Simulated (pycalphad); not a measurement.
# Effect of Fe content in Cu-Fe

CALPHAD calculation (pycalphad, COST 507 light-alloy database (1999)), 1 atm. The data set is of 1999 and partly superseded. Amounts are mole fractions of atoms. Kinetics are ignored, which matters at the lower temperatures.

```tsv
alloy	liquidus (°C)	first solid	solidus (°C)	phases at 277 °C
Cu-0.5Fe (at.%)	1087	FCC_A1	1086	FCC_A1 1.00, BCC_A2 under 0.01
Cu-0.75Fe (at.%)	1088	FCC_A1	1087	FCC_A1 0.99, BCC_A2 0.01
Cu-1Fe (at.%)	1089	FCC_A1	1088	FCC_A1 0.99, BCC_A2 0.01
Cu-3Fe (at.%)	1097	FCC_A1	1094	FCC_A1 0.97, BCC_A2 0.03
```

FCC_A1 is fcc; BCC_A2 is bcc.
